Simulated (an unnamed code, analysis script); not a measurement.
# Fixed-spin-moment curve of FeBiO3

Is FeBiO3 magnetic, nearly magnetic or plainly paramagnetic? E(M) and M(B) tell.

Main program and level: unnamed code; LDA with U = 4.5 eV on Fe d, PAW (harder files).

This is a report of a sequence of runs, with most program output left out.

**1. Starting point**

The structure is trigonal, space group R-3m (No. 166). The conventional cell has a = 5.569 Å, b = 5.569 Å, c = 6.893 Å, α = 90.00°, β = 90.00°, γ = 120.00°. Nearest to Fe lie 6 O at 1.98 Å. Bi has 12 O at 2.78 to 2.80 Å nearest. Nearest to O lie 2 Fe at 1.98 Å and 4 Bi at 2.78 to 2.80 Å. Farther neighbours and most contacts between anions are not listed.

**2. The collinear state**

The work starts on two spin channels, which tell the size of the moments.

Contents of input.yaml:

```yaml
crystal:
  lattice:
    - [2.7847143978, 1.6077556072, 2.2975621059]
    - [-2.7847143978, 1.6077556072, 2.2975621059]
    - [0.0, -3.2155112143, 2.2975621059]
  atoms:
    - { symbol: Fe, position: [0.5, 0.5, 0.5], spin: 4.0 }
    - { symbol: Bi, position: [0.0, 0.0, 0.0] }
    - { symbol: O, position: [0.0, 0.5, 0.5] }
    - { symbol: O, position: [0.5, 0.0, 0.5] }
    - { symbol: O, position: [0.5, 0.5, 0.0] }
magnetization:
  spin_polarized: true
kpoints:
  mp_grid: { grid: [5, 5, 5] }
hamiltonian:
  xc: lda
  pseudopotentials: { kind: paw, source: dft }
  hubbard: { sites: [{ species: Fe, l: d, u_eff: 4.5 }] }
scf:
  occupations: { method: fermi_dirac, width: 0.02 }
  max_iter: 120
  convergence: { dr2_threshold: 1.0e-08 }
```

Launch:

```console
$ dft run input.yaml --threads 1 --pin off --max-ram 2048MiB --backend cpu --events-out ev --progress --plain --runs-dir out
```

The job ended after 17 s (1 thread of Arm Neoverse V2, shared host; peak memory 0.61 GiB).

Spin moment in the atom's sphere by atom:

| atom | spin moment in the atom's sphere (μB) |
| --- | --- |
| Fe1 | 3.92 |
| Bi2 | 0.02 |
| O3 | 0.20 |
| O4 | 0.20 |
| O5 | 0.20 |

Tables count atoms from 1; parts of the log count from 0.

The run ends ferromagnetic, with a net moment of 5.00 μB a cell. With one Fe atom carrying the moment, parallel order of its images is forced by the cell, not found.

**3. Without spin**

The state without spin is the zero of E(M).

input.yaml, the sections that differ from step 2:

```yaml
crystal:
  lattice:
    - [2.7847143978, 1.6077556072, 2.2975621059]
    - [-2.7847143978, 1.6077556072, 2.2975621059]
    - [0.0, -3.2155112143, 2.2975621059]
  atoms:
    - { symbol: Fe, position: [0.5, 0.5, 0.5] }
    - { symbol: Bi, position: [0.0, 0.0, 0.0] }
    - { symbol: O, position: [0.0, 0.5, 0.5] }
    - { symbol: O, position: [0.5, 0.0, 0.5] }
    - { symbol: O, position: [0.5, 0.5, 0.0] }
basis:
  ecutwfc: 930.0
output:
  eigenvalues: true
# kpoints, hamiltonian, scf: as in step 2
# magnetization: removed
```

Elapsed: 9.5 s, on 1 thread; peak memory 0.47 GiB.

The free collinear run lies 1618 meV below it.

**4. Total moment fixed at 0.722 μB**

Two Fermi levels, one a spin, hold the total moment exactly, which reaches states that a free run would leave.

input.yaml, the sections that differ from step 3:

```yaml
crystal:
  lattice:
    - [2.7847143978, 1.6077556072, 2.2975621059]
    - [-2.7847143978, 1.6077556072, 2.2975621059]
    - [0.0, -3.2155112143, 2.2975621059]
  atoms:
    - { symbol: Fe, position: [0.5, 0.5, 0.5], spin: 0.722 }
    - { symbol: Bi, position: [0.0, 0.0, 0.0] }
    - { symbol: O, position: [0.0, 0.5, 0.5] }
    - { symbol: O, position: [0.5, 0.0, 0.5] }
    - { symbol: O, position: [0.5, 0.5, 0.0] }
magnetization:
  spin_polarized: true
  initial_magnetization: 0.722
  spin_locking: { lock_magnetization: hard }
# kpoints, hamiltonian, scf, basis: as in step 3
# output: removed
```

The job ended after 5.5 min (1 thread; peak memory 1.5 GiB).

The run was cut off at the time left to it in the session, and no result is taken from it.

**5. Total moment fixed at 1.443 μB**

Changes to input.yaml since step 4:

```diff
@@ -6,3 +6,3 @@
   atoms:
-    - { symbol: Fe, position: [0.5, 0.5, 0.5], spin: 0.722 }
+    - { symbol: Fe, position: [0.5, 0.5, 0.5], spin: 1.443 }
     - { symbol: Bi, position: [0.0, 0.0, 0.0] }
@@ -13,3 +13,3 @@
   spin_polarized: true
-  initial_magnetization: 0.722
+  initial_magnetization: 1.443
   spin_locking: { lock_magnetization: hard }
```

Wall time 5.5 min (1 thread); peak memory 1.4 GiB.

The run was cut off at the time left to it in the session, and no result is taken from it.

**6. Side runs that gave no result**

| changed | outcome |
| --- | --- |
| basis.ecutwfc; scf.occupations.method; scf.occupations.width | cut off at the time limit |
| ecutwfc | refused or stopped by the program |

[Logs and program files are shortened in this print: banners, set-up blocks, solver, clock and traceback lines can be left out without a mark of their own.]

[Logs are printed without paths, hosts, clocks, repeated set-up lines and the standing remarks that a program may print on its own settings, such as how far it seeks lower states.]

[Hosts, paths, dates, database ids (printed as entryN), source tags and the programs' standing remarks are cut or masked in the printed files.]
